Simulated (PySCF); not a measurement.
Gas-phase reaction: Ag3Cl3 + 6 H ⇌ 3 AgH + 3 HCl

Computed with PySCF (xtb for GFN2) and rigid-rotor harmonic-oscillator thermochemistry at 1 bar. † marks an energy on the PBE0/def2-TZVP geometry and frequencies; other levels use their own. Open shells (unrestricted): H (multiplicity 2); the rest are closed-shell singlets. GFN2 has no spin-polarisation term. B3LYP is the form with VWN-RPA correlation. Ag: scalar-relativistic def2 core potential, no spin-orbit coupling. The harmonic model lacks anharmonicity and excited electronic states, which grow with temperature; levels with a mode under 35 cm⁻¹ are left out. Soft modes under 120 cm⁻¹ make the harmonic entropy rough for Ag3Cl3.

ΔH° and ΔS° at 298 K: B3LYP/def2-TZVP† -712 kJ, 34 J/K; GFN2-xTB -1214 kJ, 25 J/K; PBE0/def2-QZVP† -600 kJ, 34 J/K; PBE0/def2-TZVP -593 kJ, 34 J/K.

Task: With the heat capacities included, give log10 K (1 bar) at 600, 800, 1200, 1600, 1800 K from B3LYP/def2-TZVP†, GFN2-xTB, PBE0/def2-QZVP†, PBE0/def2-TZVP.

Result: 
```tsv
T (K)	B3LYP/def2-TZVP†	GFN2-xTB	PBE0/def2-QZVP†	PBE0/def2-TZVP
600	63.0	106.2	53.3	52.6
800	46.9	79.2	39.5	39.1
1200	30.3	51.7	25.4	25.1
1600	21.8	37.8	18.1	17.9
1800	18.9	33.1	15.6	15.4
```
